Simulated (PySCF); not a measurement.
CH₃BrF₂Si, SMILES C[Si](Br)(F)F. Atoms are numbered in the order given.

```xyz
8

C     -1.5803    -1.6151     0.0000
Si     0.0689    -0.8044     0.0000
F      0.9274    -1.2500     1.2896
F      0.9274    -1.2500    -1.2896
Br    -0.0686     1.3947     0.0000
H     -2.1557    -1.3255     0.8922
H     -2.1557    -1.3255    -0.8922
H     -1.4627    -2.7105     0.0000
```

The structure is a stationary point at r2SCAN-D4/def2-SVP.

Two levels are set side by side: PBE/pcSseg-1 (PySCF) and B3LYP/pcSseg-1 (PySCF). GIAO shifts against CFCl3 (¹⁹F), TMS (²⁹Si), TMS (¹H), TMS (¹³C) at the same level; non-relativistic, no solvent, atoms listed together averaged. Without spin–orbit terms, shifts of atoms bonded to Cl or Br come out too high at both levels. Differences are taken from unrounded values.

```json
[
 {"quantity": "δ(¹³C) of C1 (ppm)", "PBE": "4.0"},
 {"quantity": "δ(²⁹Si) of Si2 (ppm)", "PBE": "6.0"},
 {"quantity": "δ(¹⁹F) of F3, F4 (ppm)", "PBE": "-136.5"},
 {"quantity": "δ(¹H) of H6, H7, H8 (ppm)", "PBE": "0.92"}
]
```

Question: These are the PBE values. What does B3LYP give? (The exact figures need the calculation; the answer reports its results.)

Answer: 
```
quantity                    B3LYP  PBE minus B3LYP
-------------------------  ------  ---------------
δ(¹³C) of C1 (ppm)            3.6              0.4
δ(²⁹Si) of Si2 (ppm)          1.2              4.8
δ(¹⁹F) of F3, F4 (ppm)     -126.8             -9.7
δ(¹H) of H6, H7, H8 (ppm)    0.93            -0.01
```

Rough cost on one machine, each run with all the roots and properties that it gave: B3LYP against PBE within a factor of 2.
